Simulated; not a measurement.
AlF (SMILES [F][Al]): geometry of the low-spin state from B3LYP-D3(BJ)/def2-TZVP.
(charge 0, multiplicity 1):
```
atom   x (Å)   y (Å)    z (Å)
----  ------  ------  -------
F     0.0000  0.0000  -0.9878
Al    0.0000  0.0000   0.6838
```
The high-spin state stands at its own minimum; R- takes a restricted low-spin state.

Codes used: unnamed code (Gaussian basis) for Hartree–Fock, density functionals and correlated methods. Each number belongs to the level named beside it.

The gap E(multiplicity 1) − E(multiplicity 3) (kcal/mol) and the share of exact exchange:

```csv
functional,exact exchange (%),value
R-PBE/def2-TZVPP,0,-74.01
R-PBE0/def2-TZVPP,25,-72.28
R-B3LYP/def2-TZVPP,20,-78.01
R-BHLYP/def2-TZVPP,50,-76.68
R-r2SCAN/def2-TZVPP,0,-67.89
```

**Question.** Take the value as linear in the share of exact exchange along PBE and PBE0. Give the slope, say whether the sign turns, and set the other functionals against that line.

**Answer.** 
Slope: (-72.28 − (-74.01))/2.5 = 0.69 kcal/mol for each 10 %. The line keeps its sign from 0 to 100 %. At 50 % it gives -70.5 kcal/mol. From B3LYP to BHLYP the slope is (-76.68 − (-78.01))/3 = 0.44 for each 10 %. BHLYP, at 50 %, lies -6.1 from the PBE line. B3LYP, at 20 %, lies -5.4 from the PBE line. r2SCAN, with none, stands 6.1 from PBE.

The program is a quantum-chemistry and plane-wave code.
